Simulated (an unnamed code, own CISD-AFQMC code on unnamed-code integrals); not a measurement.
CClNSi, SMILES `[C-]#[N+][Si]Cl` (excited triplet) (charge 0, multiplicity 3). This triplet is an excited state, 2.19 eV above the relaxed singlet at the level frozen-core CCSD(T)/cc-pVTZ // PBE0-D3(BJ)/def2-TZVP (unnamed code).

Cartesian coordinates (Å):
```xyz
4

C     -2.0075    -0.3276    -0.0098
N     -0.8953     0.0690    -0.0010
Si     0.6597     0.7665     0.0134
Cl     2.2432    -0.5080    -0.0025
```
Charge 0, spin multiplicity 3.

Frozen-core correlation energies in cc-pVDZ at a geometry from PBE0-D3(BJ)/def2-TZVP, on an HF energy of -840.71919 Ha (<S^2> = 2.02). Wave-function levels are from the unnamed code, the walk from an own CISD-AFQMC code on the unnamed code integrals (time step 0.005/Ha, trial state from CCSD amplitudes, largest double 0.05).

```
level    correlation energy (mHa)
-------  ------------------------
MP2                        -444.9
CCSD                       -474.1
CCSD(T)                    -491.9
```

Q: What correlation energy does phaseless AFQMC give, and where does it lie among these levels?

A: -494.3 ± 0.4 mHa (one standard error). AFQMC minus each level: MP2 -49.3 mHa, CCSD -20.2 mHa, CCSD(T) -2.3 mHa.
